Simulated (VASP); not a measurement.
# Li2SnF6 (P-31m): formation energy of the defect Li_i (6-fold void), part 7 of 8

Aim: the formation energy and local structure of the defect Li_i (6-fold void) in Li2SnF6 (P-31m). The start is a computed cell from the Materials Project.

VASP 6.6.1, plane waves and PAW; the level of theory is named at each step.

So far. Step 8 (The defect cell, charge -1): The run ended after 50 ionic steps, 2.246 eV below its first step, once the forces on the free atoms met EDIFFG = -0.03. Step 8 (The defect cell, charge -1): After the relaxation Li lies 0.12 Å from the centre of its site, and its nearest atoms are 4 F at 1.83 to 1.99 Å.

**9. One level near or in the gap, charge -1**

Level of this step: PBEsol; plane waves and PAW (Li, Sn, F) (VASP).

INCAR

```
SYSTEM = Li17Sn8F48
PREC = Normal
ENCUT = 400
EDIFF = 1E-05
NELM = 120
ISMEAR = 0
SIGMA = 0.05
LREAL = Auto
ALGO = Fast
GGA = PS
NELECT = 386
NBANDS = 244
LWAVE = .FALSE.
LCHARG = .FALSE.
ISYM = 0
ISTART = 1
LPARD = .TRUE.
IBAND = 193
KPUSE = 1
LSEPB = .FALSE.
LSEPK = .FALSE.
```

POSCAR

```
Li17Sn8F48
1.0
    9.8913460300     -0.0000000008      0.0000000000
   -4.9456731164      8.5661570266      0.0000000000
    0.0000000000      0.0000000000      9.1345879076
Li Sn F
17 8 48
Direct
    0.3276183757      0.1690622349      0.2381171773
    0.1648976399      0.3271839749      0.2775990705
    0.3327352872      0.1639981881      0.7548951109
    0.1627688532      0.3278019159      0.7223664573
    0.3347273571      0.6670179475      0.2484839452
    0.1676496101      0.8338341178      0.2503453474
    0.3324538975      0.6674695044      0.7510211180
    0.1714864846      0.8404454253      0.7506382375
    0.8309420465      0.1638107620      0.2455988704
    0.6621538201      0.3296290615      0.2510185048
    0.8417032981      0.1690723718      0.7615077065
    0.6671246066      0.3292016044      0.7484082251
    0.8358707609      0.6670599317      0.2563537282
    0.6685500785      0.8400673672      0.2500486336
    0.8307784213      0.6662210211      0.7435022105
    0.6662198862      0.8335663485      0.7496336447
    0.1603321587      0.3197771881      0.9998850411
    0.9864095129      0.9739904938      0.9996996651
    0.9988779974      0.9974170320      0.5002934368
    0.9971586921      0.5105498918      0.0018071310
    0.9988701354      0.5000021350      0.5004651437
    0.5003093318      0.0004883046      0.9999847387
    0.5002212413      0.0006493559      0.4999682510
    0.5141357206      0.5112551703      0.9977773260
    0.5012131361      0.4998957113      0.4993441169
    0.1813599824      0.1997059845      0.1403145153
    0.3381231534      0.3357821821      0.3764805369
    0.3405644024      0.5051451718      0.1188400810
    0.1619166872      0.0007089268      0.3701751613
    0.0076610822      0.3451059631      0.1222309215
    0.4990588350      0.1642613957      0.3730810085
    0.1692091599      0.1650149476      0.6189256280
    0.3378547226      0.3453297291      0.8778556065
    0.3352717856      0.5004044858      0.6243600137
    0.1890370215      0.0011155765      0.8591993558
    0.9978157448      0.3358270653      0.6232585659
    0.5068321345      0.1670257135      0.8724305772
    0.1678866837      0.6623044603      0.1299493106
    0.3359923615      0.8346484629      0.3739414821
    0.3376534939      0.0017642226      0.1272857463
    0.1651354657      0.5003215064      0.3752687593
    0.9985594074      0.7985953282      0.1402364393
    0.4977167969      0.6609090068      0.3704045169
    0.1630612307      0.6609496927      0.6294515426
    0.3398129606      0.8342619320      0.8726055509
    0.3370183554      0.0006205379      0.6229010107
    0.1648016257      0.5053159399      0.8806271832
    0.0001578917      0.8332296336      0.6240946428
    0.4940120558      0.6623108333      0.8697906635
    0.6604370884      0.1671221937      0.1275167010
    0.8374938857      0.3369786382      0.3707601400
    0.8283923052      0.4924521730      0.1301942172
    0.6635150994      0.0004484198      0.3774370275
    0.5061407471      0.3442147742      0.1258583174
    0.9959259149      0.1648341278      0.3813620284
    0.6653465190      0.1643101291      0.6267919238
    0.8378658670      0.3436710876      0.8738473943
    0.8330046014      0.4976840081      0.6257657075
    0.6642659171      0.0015884356      0.8729602867
    0.4993391638      0.3367018194      0.6287419938
    0.0187170057      0.2006245913      0.8596033907
    0.6686258970      0.6685522852      0.1315437671
    0.8330396862      0.8332425431      0.3769824325
    0.8118484776      0.0005298124      0.1417422263
    0.6650744611      0.4981137424      0.3740584230
    0.4941111608      0.8342072569      0.1275470852
    0.0016679848      0.6645128777      0.3783349855
    0.6627152323      0.6642342137      0.6215371155
    0.7980312279      0.7961163107      0.8608549671
    0.8393180299      0.0005765160      0.6309172780
    0.6637948327      0.4916096287      0.8692969448
    0.4986895281      0.8349640016      0.6261168246
    0.9998954370      0.6683604455      0.8685731743
```

KPOINTS

```
Automatic mesh
0
Gamma
2 2 1
0 0 0
```

Potentials, in the order of the species: Li, Sn and F (PBE family, release 64).

The run starts from files that an earlier step left in the folder.

Launch:

```console
$ export OMP_NUM_THREADS=5
$ mpirun -np 1 vasp_std
```

Log:

```text
[... 4 parts as in an earlier step ...]
```

Run time: 5.8 s. Hardware: 1 × NVIDIA H100 80GB HBM3, 81559 MiB with 1 MPI rank of AMD EPYC 7R13 (Zen 3), card shared with another run, shared host.

Parts of OUTCAR (step 9):

```text
NELECT = 386

 ion  position               nearest neighbor table
   1  0.328  0.169  0.238-  26 1.85  40 1.98  54 2.03  27 2.04  29 2.05  31 2.12   2 2.77  10 2.87
                             6 2.87
   2  0.165  0.327  0.278-  26 1.84  55 1.89  27 1.90  41 1.93  30 2.18  28 2.27  17 2.54   1 2.77
                             9 2.88   5 2.92  19 3.48  25 3.52
   3  0.333  0.164  0.755-  35 1.80  37 2.02  46 2.03  60 2.04  32 2.04  33 2.10   8 2.77  12 2.87
                             4 2.87
   4  0.163  0.328  0.722-  61 1.84  32 1.90  36 1.90  34 1.93  33 2.18  47 2.27  17 2.54  11 2.77
                             3 2.87   7 2.92  19 3.48  21 3.52
   5  0.335  0.667  0.248-  38 1.95  66 1.96  43 1.99  39 2.01  28 2.02  41 2.03   6 2.86  14 2.86
                             2 2.92
   6  0.168  0.834  0.250-  42 1.83  29 2.00  39 2.01  40 2.01  38 2.02  67 2.03  13 2.84   5 2.86
                             1 2.87
   7  0.332  0.667  0.751-  49 1.95  45 1.96  44 1.98  72 2.01  47 2.02  34 2.03  16 2.86   8 2.86
                             4 2.92
   8  0.171  0.840  0.751-  35 1.81  46 1.99  73 2.01  48 2.02  45 2.03  44 2.06   3 2.77   7 2.86
                            15 2.92
   9  0.831  0.164  0.246-  64 1.80  50 2.02  53 2.03  51 2.03  55 2.05  30 2.10  14 2.77  10 2.87
                             2 2.88
  10  0.662  0.330  0.251-  50 1.96  52 1.97  31 1.97  54 1.98  65 2.00  51 2.02   9 2.87   1 2.87
                            13 2.89
  11  0.842  0.169  0.762-  61 1.85  59 1.99  57 2.03  36 2.04  70 2.04  56 2.12   4 2.77  12 2.87
                            16 2.88
  12  0.667  0.329  0.748-  37 1.96  71 1.96  56 1.97  57 1.99  58 2.00  60 2.02   3 2.87  11 2.87
                            15 2.89
  13  0.836  0.667  0.256-  42 1.82  63 1.99  67 1.99  65 1.99  62 2.02  52 2.05   6 2.84  10 2.89
[...]
15 3.53
  19  0.999  0.997  0.500-  63 1.98  48 1.98  29 1.99  70 1.99  32 1.99  55 1.99   2 3.48   4 3.48

[... 5 parts as in an earlier step ...]

[... 1 further part left out ...]
```

Partial charge density in the ac plane at fractional y = 0.320, through the centre, with atoms of Li and F within 0.45 Å of it. It is the smooth field of the valence electrons, not physical close to the nuclei.

Ten steps, logarithmic in the rise over the least value, from '0' (-0.01 × 1e-2 Å⁻³) to '9' (1.12 × 1e-2 Å⁻³), each cell a mean:
```
444322222123222333233333221232234
566643321146522233333333220464235
788875432146522233333333332576146
899986443333112233333333344343246
789976433332222223333222333222346
677764332222222223332222233222335
345533432222221233322222222222222
532223422222211244322222222222135
642121212222212475121222222222136
321122222222221465121222222222223
222222222223332122111222222233322
322222222223333222222222222223333
322222222222233322222222111112233
322222221111222222222222111453123
222212121146631222222222222674112
222223222146521222222222224542112
222244334433222222222222233321122
222233467765432222322222233222222
333335789876532223332222333222222
433345799987532234333333333322211
641334689986531575333333333232124
751223456765431575123333333232226
431222234444332232122333333333213
222222222233332222222333222222322
```
Columns run along a (9.9 Å), rows up along c (9.1 Å). Atoms in or near the plane, at fractional coordinates: Li at (0.16, 0.28), Li at (0.16, 0.72), Li at (0.66, 0.25), Li at (0.67, 0.75), Li at (0.16, 0.00), F at (0.34, 0.38), F at (0.01, 0.12), F at (0.34, 0.88), F at (0.00, 0.62), F at (0.84, 0.37), F at (0.51, 0.13), F at (0.84, 0.87), F at (0.50, 0.63).

**10. Relaxing the defect, charge 1**

This cell carries charge +1, set by NELECT and balanced by a uniform background.

INCAR

```
SYSTEM = Li17Sn8F48
PREC = Normal
ENCUT = 400
EDIFF = 1E-05
NELM = 120
ISMEAR = 0
SIGMA = 0.05
LREAL = Auto
ALGO = Fast
GGA = PS
NELECT = 384
NBANDS = 243
LORBIT = 11
LWAVE = True
LCHARG = .FALSE.
IBRION = 2
NSW = 50
ISIF = 2
EDIFFG = -0.03
POTIM = 0.4
MAXMIX = 40
ISYM = 0
```

POSCAR

```
Li17Sn8F48
1.0
    9.8913460300     -0.0000000008      0.0000000000
   -4.9456731164      8.5661570266      0.0000000000
    0.0000000000      0.0000000000      9.1345879076
Li Sn F
17 8 48
Direct
    0.3333333400      0.1666666600      0.2500000000
    0.1624132300      0.3396361900      0.2537576900
    0.3333333400      0.1666666600      0.7500000000
    0.1694441600      0.3337841200      0.7535415100
    0.3333333400      0.6666666600      0.2500000000
    0.1666666600      0.8333333400      0.2500000000
    0.3333333400      0.6666666600      0.7500000000
    0.1666666600      0.8333333400      0.7500000000
    0.8333333400      0.1666666600      0.2500000000
    0.6666666600      0.3333333400      0.2500000000
    0.8333333400      0.1666666600      0.7500000000
    0.6666666600      0.3333333400      0.7500000000
    0.8333333400      0.6666666600      0.2500000000
    0.6666666600      0.8333333400      0.2500000000
    0.8333333400      0.6666666600      0.7500000000
    0.6666666600      0.8333333400      0.7500000000
    0.1657604000      0.3374930500      0.0044766600
    0.0003680000      0.0027099900      0.0009235600
    0.0000000000      0.0000000000      0.5000000000
    0.0016210600      0.4993110200      0.9994129600
    0.0000000000      0.5000000000      0.5000000000
    0.5000000000      0.0000000000      0.0000000000
    0.5000000000      0.0000000000      0.5000000000
    0.5024127300      0.5007739800      0.9967114000
    0.5000000000      0.5000000000      0.5000000000
    0.1639033700      0.1672948800      0.1257843500
    0.3361287100      0.3361287100      0.3731957100
    0.3367826900      0.5019096800      0.1248101500
    0.1638712900      0.0000000000      0.3731957100
    0.0011491600      0.3372864200      0.1281524700
    0.5000000000      0.1638712900      0.3731957100
    0.1638712900      0.1638712900      0.6268042900
    0.3352746300      0.3369795200      0.8791119800
    0.3361287100      0.5000000000      0.6268042900
    0.1638712900      0.0000000000      0.8731957100
    0.0000000000      0.3361287100      0.6268042900
    0.5000000000      0.1638712900      0.8731957100
    0.1638712900      0.6638712900      0.1268042900
    0.3361287100      0.8361287100      0.3731957100
    0.3361287100      0.0000000000      0.1268042900
    0.1638712900      0.5000000000      0.3731957100
    0.0000000000      0.8361287100      0.1268042900
    0.5000000000      0.6638712900      0.3731957100
    0.1638712900      0.6638712900      0.6268042900
    0.3361287100      0.8361287100      0.8731957100
    0.3361287100      0.0000000000      0.6268042900
    0.1586314200      0.4945013400      0.8723320600
    0.0000000000      0.8361287100      0.6268042900
    0.5000000000      0.6638712900      0.8731957100
    0.6638712900      0.1638712900      0.1268042900
    0.8361287100      0.3361287100      0.3731957100
    0.8361287100      0.5000000000      0.1268042900
    0.6638712900      0.0000000000      0.3731957100
    0.5000000000      0.3361287100      0.1268042900
    0.0000000000      0.1638712900      0.3731957100
    0.6638712900      0.1638712900      0.6268042900
    0.8361287100      0.3361287100      0.8731957100
    0.8361287100      0.5000000000      0.6268042900
    0.6638712900      0.0000000000      0.8731957100
    0.5000000000      0.3361287100      0.6268042900
    0.9973472000      0.1590963500      0.8705530800
    0.6638712900      0.6638712900      0.1268042900
    0.8361287100      0.8361287100      0.3731957100
    0.8361287100      0.0000000000      0.1268042900
    0.6638712900      0.5000000000      0.3731957100
    0.5000000000      0.8361287100      0.1268042900
    0.0000000000      0.6638712900      0.3731957100
    0.6638712900      0.6638712900      0.6268042900
    0.8361287100      0.8361287100      0.8731957100
    0.8361287100      0.0000000000      0.6268042900
    0.6638712900      0.5000000000      0.8731957100
    0.5000000000      0.8361287100      0.6268042900
    0.0000000000      0.6638712900      0.8731957100
```

KPOINTS is that of step 9.

Log:

```text
[... set-up lines as in an earlier step ...]
 entering main loop
       N       E                     dE             d eps       ncg     rms          rms(c)
DAV:   1     0.227658053092E+04    0.22766E+04   -0.18695E+05  1984   0.122E+03
DAV:   2    -0.259704204744E+03   -0.25363E+04   -0.24978E+04  2268   0.327E+02
DAV:   3    -0.396266704456E+03   -0.13656E+03   -0.13536E+03  2312   0.786E+01
DAV:   4    -0.397852236637E+03   -0.15855E+01   -0.15799E+01  2248   0.926E+00
DAV:   5    -0.397875306679E+03   -0.23070E-01   -0.23046E-01  2240   0.105E+00BRMIX: very serious problems
 the old and the new charge density differ
 old charge density:   385.00000 new  384.00001
    0.337E+01
RMM:   6    -0.367780702868E+03    0.30095E+02   -0.82960E+01  1944   0.176E+01    0.149E+01
RMM:   7    -0.365915009393E+03    0.18657E+01   -0.89340E+00  1944   0.474E+00    0.833E+00
RMM:   8    -0.365129180205E+03    0.78583E+00   -0.22414E+00  1944   0.349E+00    0.144E+00
RMM:   9    -0.365107544947E+03    0.21635E-01   -0.30057E-01  1944   0.102E+00    0.622E-01
[...]
RMM:  15    -0.365105551673E+03    0.49317E-05   -0.15510E-04  1910   0.248E-02    0.136E-02
RMM:  16    -0.365105549147E+03    0.25259E-05   -0.20739E-05  1258   0.869E-03
   1 F= -.36510555E+03 E0= -.36510555E+03  d E =-.365106E+03
[... from here on, the cycles between the ionic steps are left out ...]
   2 F= -.36546852E+03 E0= -.36546852E+03  d E =-.362968E+00
   3 F= -.36571578E+03 E0= -.36571578E+03  d E =-.610233E+00
   5 F= -.36609710E+03 E0= -.36609710E+03  d E =-.381318E+00
   7 F= -.36617531E+03 E0= -.36617531E+03  d E =-.782121E-01
   9 F= -.36622028E+03 E0= -.36622028E+03  d E =-.449664E-01
  11 F= -.36624106E+03 E0= -.36624106E+03  d E =-.207850E-01
  13 F= -.36626113E+03 E0= -.36626113E+03  d E =-.200636E-01
  15 F= -.36626911E+03 E0= -.36626911E+03  d E =-.797853E-02
  17 F= -.36627291E+03 E0= -.36627291E+03  d E =-.380658E-02
  19 F= -.36627479E+03 E0= -.36627479E+03  d E =-.187754E-02
  21 F= -.36627672E+03 E0= -.36627672E+03  d E =-.193462E-02
  23 F= -.36627728E+03 E0= -.36627728E+03  d E =-.552889E-03
  25 F= -.36627789E+03 E0= -.36627789E+03  d E =-.613901E-03
  26 F= -.36627810E+03 E0= -.36627810E+03  d E =-.212514E-03
  27 F= -.36627811E+03 E0= -.36627811E+03  d E =-.219276E-03
[...]
reached required accuracy - stopping structural energy minimisation
 writing wavefunctions
```

The job ended after 11 min (1 × NVIDIA H100 80GB HBM3, 81559 MiB with 1 MPI rank; peak memory 2 GiB).

Parts of OUTCAR (step 10):

```text
  Total      -53.9621542    -54.3904710    -56.4237048     -0.3637089      0.0031389     -0.0098725
  in kB     -111.7041930   -112.5908288   -116.7997183     -0.7528945      0.0064976     -0.0204365
  external PRESSURE =    -113.6982467 kB  Pullay stress =       0.0000000 kB

 POSITION                                       TOTAL-FORCE (eV/Angst)
 -----------------------------------------------------------------------------------
      2.49518      1.42677      2.28964         0.001914      0.002186     -0.000874
     -0.00361      2.85844      2.58971         0.005606     -0.002642      0.006208
      2.48661      1.40822      6.84599        -0.000455     -0.000753      0.001531
     -0.00168      2.85465      6.55216         0.000143      0.002763     -0.010412
     -0.01127      5.73601      2.28996        -0.002639     -0.001657     -0.000216
     -2.45403      7.15540      2.30514        -0.000250     -0.001759     -0.000093
      0.00783      5.73351      6.84521         0.002658     -0.000129      0.001932
     -2.45140      7.14984      6.83142         0.001287      0.001800     -0.000128
      7.40220      1.40951      2.29063         0.000760     -0.000820     -0.001636
      4.94571      2.83114      2.30639         0.001600     -0.000865     -0.003187
      7.39214      1.42644      6.84486        -0.000131      0.003079      0.003495
      4.94181      2.83095      6.83071        -0.000176     -0.000081      0.001534
      4.94425      5.71135      2.34872         0.000250      0.001601     -0.006231
      2.45002      7.15046      2.30598        -0.002971      0.000388     -0.003014
[...]
-----------------------------------------------------------------------------------
    total drift:                                0.018848     -0.019688     -0.019918

  FREE ENERGIE OF THE ION-ELECTRON SYSTEM (eV)
  ---------------------------------------------------
  free  energy   TOTEN  =      -366.2781102413 eV

  energy  without entropy=     -366.2781102413  energy(sigma->0) =     -366.27811024

[... 3 parts as in an earlier step ...]

[... 1 further part left out ...]
[key lines of the parts left out:]
E-fermi :  -1.0311
```

(Continued in part 8 of 8.)

[Lines on the potential files, build, host, timing and source positions are cut from VASP's logs without a mark.]

[Logs are printed without paths, hosts, clocks, repeated set-up lines and the standing remarks that a program may print on its own settings, such as how far it seeks lower states.]

[Hosts, paths, dates, database ids (printed as entryN), source tags and the programs' standing remarks are cut or masked in the printed files.]

[In band tables of VASP the shares of atoms and orbitals are scaled to a sum of 1 inside the atoms' spheres.]

[Runs that stopped without an error message from VASP are left out.]
